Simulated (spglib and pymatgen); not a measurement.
Space group Pnma (No. 62); a = 10.103 Å, b = 3.984 Å, c = 13.015 Å, α = 90.00°, β = 90.00°, γ = 90.00°

```json
[
 {"atom": "Mn", "site": "4c", "symmetry": ".m.", "x": "0.0073", "y": "0.2500", "z": "0.2628"},
 {"atom": "Sb", "site": "4c", "symmetry": ".m.", "x": "0.1853", "y": "0.7500", "z": "0.0379"},
 {"atom": "Se", "site": "4c", "symmetry": ".m.", "x": "0.0540", "y": "0.2500", "z": "0.8807"},
 {"atom": "Se", "site": "4c", "symmetry": ".m.", "x": "0.2483", "y": "0.2500", "z": "0.1765"},
 {"atom": "Br", "site": "4c", "symmetry": ".m.", "x": "0.0691", "y": "0.7500", "z": "0.3873"}
]
```

List all atoms of the conventional cell.

20 atoms, in fractional coordinates:

```json
[
 {"atom": "Mn", "x": "0.0073", "y": "0.2500", "z": "0.2628"},
 {"atom": "Mn", "x": "0.4927", "y": "0.7500", "z": "0.7628"},
 {"atom": "Mn", "x": "0.5073", "y": "0.2500", "z": "0.2372"},
 {"atom": "Mn", "x": "0.9927", "y": "0.7500", "z": "0.7372"},
 {"atom": "Sb", "x": "0.1853", "y": "0.7500", "z": "0.0379"},
 {"atom": "Sb", "x": "0.3147", "y": "0.2500", "z": "0.5379"},
 {"atom": "Sb", "x": "0.6853", "y": "0.7500", "z": "0.4621"},
 {"atom": "Sb", "x": "0.8147", "y": "0.2500", "z": "0.9621"},
 {"atom": "Se", "x": "0.0540", "y": "0.2500", "z": "0.8807"},
 {"atom": "Se", "x": "0.4460", "y": "0.7500", "z": "0.3807"},
 {"atom": "Se", "x": "0.5540", "y": "0.2500", "z": "0.6193"},
 {"atom": "Se", "x": "0.9460", "y": "0.7500", "z": "0.1193"},
 {"atom": "Se", "x": "0.2483", "y": "0.2500", "z": "0.1765"},
 {"atom": "Se", "x": "0.2517", "y": "0.7500", "z": "0.6765"},
 {"atom": "Se", "x": "0.7483", "y": "0.2500", "z": "0.3235"},
 {"atom": "Se", "x": "0.7517", "y": "0.7500", "z": "0.8235"},
 {"atom": "Br", "x": "0.0691", "y": "0.7500", "z": "0.3873"},
 {"atom": "Br", "x": "0.4309", "y": "0.2500", "z": "0.8873"},
 {"atom": "Br", "x": "0.5691", "y": "0.7500", "z": "0.1127"},
 {"atom": "Br", "x": "0.9309", "y": "0.2500", "z": "0.6127"}
]
```

The structure is the DFT-relaxed one (GGA, GGA+U or r2SCAN) of Materials Project entry mp-567478. By spglib and pymatgen, symprec 0.01 Å.
